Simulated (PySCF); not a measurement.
Constitutional and geometric isomers with formula C2H5B. Isolated molecules, 0 K electronic values unless said otherwise. One relaxed conformer stands for each flexible species; it need not be the lowest. Strings in code marks are SMILES.

Quantity: vertical ionisation energy (energy after one electron is removed minus that of the parent at the parent's geometry), in eV.

A: `[H]/B=C/C`
B: `C=BC`
C: `B1CC1`

Problem. Put the candidates in order of vertical ionisation energy (energy after one electron is removed minus that of the parent at the parent's geometry), lowest first, for B3LYP/6-31G* // B3LYP-D3(BJ)/def2-TZVP (PySCF).

Solution. B (8.30 eV), A (8.44 eV), C (9.73 eV)
